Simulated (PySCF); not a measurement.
Gas-phase reaction: 5 SiH2 + 2 SiF3 = 2 Si2H5 + 3 SiF2

Method: PySCF energies (xtb for GFN2) plus ideal-gas RRHO corrections (1 bar). † marks an energy on the PBE0/def2-TZVP geometry and frequencies; other levels use their own. Open shells (unrestricted): SiF3 (multiplicity 2), Si2H5 (multiplicity 2); the rest are closed-shell singlets. GFN2 has no spin-polarisation term. B3LYP is the form with VWN-RPA correlation. Si2H5: computed as isolated molecules; such fragments, hydroxides, amides, oligomers or adducts are transient or little studied in the gas.

| level | ΔH°(298 K), kJ |
|---|---|
| B3LYP/def2-TZVP† | -773 |
| BLYP/def2-TZVP† | ___ |
| GFN2-xTB | -702 |
| M06-2X/def2-TZVP† | -762 |
| PBE0/def2-SVP† | ___ |

Q: What belongs in the gaps?

A: 
- BLYP/def2-TZVP†, ΔH°(298 K), kJ: -764
- PBE0/def2-SVP†, ΔH°(298 K), kJ: -839
